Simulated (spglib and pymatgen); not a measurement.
# YCo9Si2: a form to analyse

An unreduced description of a crystal follows.

```xyz
24
Lattice="0.0000 9.6497 0.0000 4.8249 4.8249 -3.1277 -9.6497 0.0000 0.0000" Properties=species:S:1:pos:R:3 pbc="T T T"
Co    -1.8948    10.3196    -2.7738
Co    -1.1030     9.5278    -0.3763
Co    -3.5411     9.5278    -1.2100
Co    -8.3659     9.5278    -0.3763
Co     2.0757     7.8815    -1.9401
Co    -1.8948    12.7064    -2.7738
Co    -5.9278     3.8485    -1.2100
Co     2.0757    10.3196    -2.7738
Co     0.0904    11.5130    -1.5750
Co    -8.3659     3.8485    -0.3763
Co    -3.5411     3.8485    -1.2100
Co    -4.7344     1.8633    -0.0112
Co     2.0757     5.4947    -1.9401
Co    -5.9278     9.5278    -1.2100
Co    -1.1030     3.8485    -0.3763
Co     2.0757    12.7064    -2.7738
Co    -1.8948     7.8815    -1.9401
Co    -1.8948     5.4947    -1.9401
Si     0.0904     9.1006    -2.3570
Si    -7.1469     1.8633    -0.7931
Si    -2.3220     1.8633    -0.7931
Si     0.0904     4.2757    -2.3570
Y     -4.7344     6.6881    -1.5750
Y     -9.5593     6.6881    -0.0112
```

Question: What is the symmetry of this crystal? Give space group, standard cell and sites.

Answer: Tetragonal, point group 4/mmm, Pearson symbol tI48; the primitive cell holds 24 atoms. Sites, in one of the equivalent choices of origin:

Space group I4₁/amd, origin choice 1 (No. 141); a = b = 9.650 Å, c = 6.255 Å, α = β = γ = 90.00°

| atom | site | symmetry | x | y | z |
|---|---|---|---|---|---|
| Y | 4b | -4m2 | 0.0000 | 0.0000 | 0.5000 |
| Co | 4a | -4m2 | 0.0000 | 0.0000 | 0.0000 |
| Co | 32i | 1 | 0.2057 | 0.1237 | 0.1916 |
| Si | 8c | .2/m. | 0.0000 | 0.2500 | 0.1250 |

The structure is the DFT-relaxed one (GGA, GGA+U or r2SCAN) of Materials Project entry mp-1191660. By spglib and pymatgen, symprec 0.01 Å.
